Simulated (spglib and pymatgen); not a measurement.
Ti2InN: hexagonal, a = 3.0744 Å, b = 3.0744 Å, c = 14.0244 Å, α = 90.00°, β = 90.00°, γ = 120.00°.

Task: Compute d for (122) and (3 -2 2) and their interplanar angle.

Result: d(122) = 0.996 Å, d(3 -2 2) = 0.996 Å, angle between normals 80.8°; both lie in the zone [2 1 -2].

Task: Give the spacings of the planes (-2 3 3) and (012) and the angle between them.

Result: d(-2 3 3) = 0.984 Å, d(012) = 2.489 Å, angle between normals 40.0°; both lie in the zone [3 4 -2].

Task: Compute d for (323) and (3 -1 -1) and their interplanar angle.

Result: d(323) = 0.606 Å, d(3 -1 -1) = 1.004 Å, angle between normals 44.0°; both lie in the zone [1 12 -9].

Structure: Materials Project mp-1025517, relaxed with DFT. By spglib and pymatgen, symprec 0.01 Å.
